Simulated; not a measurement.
Troubleshooting the program: a failed run on ZnCu2SnS4 (P1, 8 atoms in the cell). The aim is a self-consistent single point with DFT, PBEsol, plane waves, PAW files made with PBE.

Cell that was meant: a = 6.6270 Å, b = 6.6270 Å, c = 6.6270 Å, α = 131.82°, β = 131.82°, γ = 70.52°.

Part of the input:

Input for the program:
```yaml
    - { symbol: S, position_ang: [1.419433, 1.422977, 6.830549] }
    - { symbol: S, position_ang: [1.425476, -1.407947, 3.998895] }
basis:
  ecutwfc: 60
kpoints:
  mp_grid:
    grid: [4, 4, 5]
```

Output, abridged:

```
SCF iter   1: F=—  HF=-24523.526688 eV  |F-HF|=—  |Δ(HF+E_count)|=         —  Δρ=1.84e0  dr2=4.07e3  ethr=3.10e-3  ⟨swp⟩=1.0  Hψ=7002  notcnv=0
all-band conjugate gradients solve this SCF's bands
preconditioner: auto → LDOS
SCF iter   2: F=—  HF=-21557.887144 eV  |F-HF|=—  |Δ(HF+E_count)|=    2.97e3  Δρ=2.83e-1  dr2=1.17e2  ethr=3.10e-3  ⟨swp⟩=14.0  Hψ=17425  notcnv=0
   [... lines left out ...]
SCF iter   9: F=—  HF=-21484.196567 eV  |F-HF|=—  |Δ(HF+E_count)|=   1.76e-3  Δρ=6.00e-5  dr2=6.18e-6  ethr=3.40e-8  ⟨swp⟩=2.0  Hψ=3683  notcnv=0  defer=20
SCF iter  10: F=—  HF=-21484.196565 eV  |F-HF|=—  |Δ(HF+E_count)|=   1.66e-6  Δρ=2.32e-5  dr2=1.03e-6  ethr=7.02e-9  ⟨swp⟩=2.4  Hψ=3562  notcnv=0  defer=20
SCF iter  11: F=-21484.196565 eV  HF=-21484.196565 eV  |F-HF|=5.65e-8  |Δ(HF+E_count)|=   2.32e-7  Δρ=5.88e-6  dr2=7.86e-8  ethr=1.14e-10  ⟨swp⟩=10.7  Hψ=11426  notcnv=0
Error: refused after 11 iterations: one_centre_occupation = 4.29e0 (threshold 2.00e0); read on the Zn atom at site 0 (counted from 0), in its partial waves of l = 0. The loop had accepted its state. The figure is how many electrons the atom's PAW partial-wave expansion lays in one spin orbital inside its sphere. Of a state that the partial waves describe, at an atom whose sphere does not reach far into another's, it is at most what a level can hold: about one, and more with the corrected tetrahedra; the threshold leaves room over one. Most likely the run has filled a ghost state, a level that the dataset's projectors bind and the atom lacks (a dataset that is sound under one [...]
```

Problem. Find the mistake and give the fix.

Solution. The fault is this: a cutoff meant in Ry typed as a bare number, read as eV. A bare number is read in the key's own unit, and eV, Ry (13.6 eV) and Ha (27.2 eV) lie far apart, so the setting ends up far from the one that was meant. To fix it, convert the value to the unit that the key expects. The run ended without a result after 11 iterations.

The sound input it was made from differs as follows (other fixes are possible):
```diff
-  ecutwfc: 60
+  ecutwfc: 30.9 Ry
```

With that input, the run converged in 11 iterations: free energy E − TS (on the zero of these files) -25951.6972 eV; pressure -1.24 GPa; largest force (vector length) 0.555 eV/Å (DFT, PBEsol, plane waves, PAW files made with PBE).

On the sound input: the starting cell comes from a database of computed structures (which also holds hypothetical and non-ambient phases and stackings), without a prior relaxation at this level. Its atoms were displaced at random from the sites of space group no. 82. Spin polarisation is off. The program's pressure includes its estimate of the finite-basis (Pulay) stress. A gap is left out here, as mesh or smearing make it unsure.
